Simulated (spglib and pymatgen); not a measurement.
Sn₃Te₃Ir₂: trigonal, a = 13.3926 Å, b = 13.3926 Å, c = 16.4314 Å, α = 90.00°, β = 90.00°, γ = 120.00°.

Problem. Give the spacings of the planes (3 -1 -2) and (013) and the angle between them.

Solution. d(3 -1 -2) = 3.868 Å, d(013) = 4.953 Å, angle between normals 110.8°; both lie in the zone [-1 -9 3].

Problem. Give the spacings of the planes (1 -2 3) and (2 1 -1) and the angle between them.

Solution. d(1 -2 3) = 4.240 Å, d(2 1 -1) = 4.236 Å, angle between normals 113.6°; both lie in the zone [-1 7 5].

Problem. Give the spacings of the planes (-1 0 2) and (3 2 -2) and the angle between them.

Solution. d(-1 0 2) = 6.704 Å, d(3 2 -2) = 2.531 Å, angle between normals 139.1°; both lie in the zone [-2 2 -1].

Structure: Materials Project mp-5142, relaxed with DFT. Worked out with spglib and pymatgen to 0.01 Å.
